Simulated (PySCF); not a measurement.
Gas-phase reaction: 2 CuI + H₂ = 2 Cu + 2 HI

Method: PySCF energies (xtb for GFN2) plus ideal-gas RRHO corrections (1 bar). † marks an energy on the PBE0/def2-TZVP geometry and frequencies; other levels use their own. MP2 freezes the core. Open shells (unrestricted): Cu (multiplicity 2); the rest are closed-shell singlets. GFN2 has no spin-polarisation term. I: scalar-relativistic def2 core potential, no spin-orbit coupling. Cu: all electrons, no relativistic terms. MP2 isn't extrapolated to the basis-set limit; its ΔH°(298 K) is 417.3 kJ in def2-SVP and 390.4 kJ in def2-TZVPP. The harmonic model lacks anharmonicity and excited electronic states, which grow with temperature; levels with a mode under 35 cm⁻¹ are left out.

ΔH° and ΔS° at 298 K: GFN2-xTB 817 kJ, 101 J/K; HF/def2-TZVP† 297 kJ, 103 J/K; M06-2X/def2-TZVP† 372 kJ, 103 J/K; MP2/def2-SVP† 417 kJ, 103 J/K.

### Question
With the heat capacities included, give log10 K (1 bar) at 800, 1000, 1200, 1400, 1800 K from GFN2-xTB, HF/def2-TZVP†, M06-2X/def2-TZVP†, MP2/def2-SVP†.

### Answer
| T (K) | GFN2-xTB | HF/def2-TZVP† | M06-2X/def2-TZVP† | MP2/def2-SVP† |
|---|---|---|---|---|
| 800 | -48.1 | -14.1 | -19.0 | -21.9 |
| 1000 | -37.5 | -10.2 | -14.1 | -16.5 |
| 1200 | -30.3 | -7.6 | -10.9 | -12.8 |
| 1400 | -25.3 | -5.8 | -8.6 | -10.2 |
| 1800 | -18.5 | -3.3 | -5.5 | -6.8 |
